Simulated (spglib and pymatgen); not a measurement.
Space group Pnnm (No. 58); a = 4.8060 Å, b = 5.9606 Å, c = 3.8207 Å, α = β = γ = 90.00°

```json
[
 {"atom": "Cu", "site": "2a", "symmetry": "..2/m", "x": "0.0000", "y": "0.0000", "z": "0.0000"},
 {"atom": "As", "site": "4g", "symmetry": "..m", "x": "0.2060", "y": "0.3746", "z": "0.0000"}
]
```

Q: List the spots of the zero-order Laue zone for the beam along [001].

A: one of each Friedel pair, out to 0.65 1/Å (kinematic intensities, thin crystal, no double diffraction; above 0.5 % of the strongest):

```tsv
hkl	g (1/Å)	d (Å)	I (%)
110	0.267	3.741	6.7
1 -1 0	0.267	3.741	6.7
020	0.336	2.980	21
120	0.395	2.533	100
1 -2 0	0.395	2.533	100
200	0.416	2.403	19
210	0.449	2.229	12
2 -1 0	0.449	2.229	12
220	0.535	1.871	12
2 -2 0	0.535	1.871	12
130	0.545	1.836	23
1 -3 0	0.545	1.836	23
310	0.646	1.547	39
3 -1 0	0.646	1.547	39
230	0.653	1.531	5.5
2 -3 0	0.653	1.531	5.5
```

Coordinates from mp-21859 of the Materials Project (computed, not measured). Worked out with spglib and pymatgen to 0.01 Å.
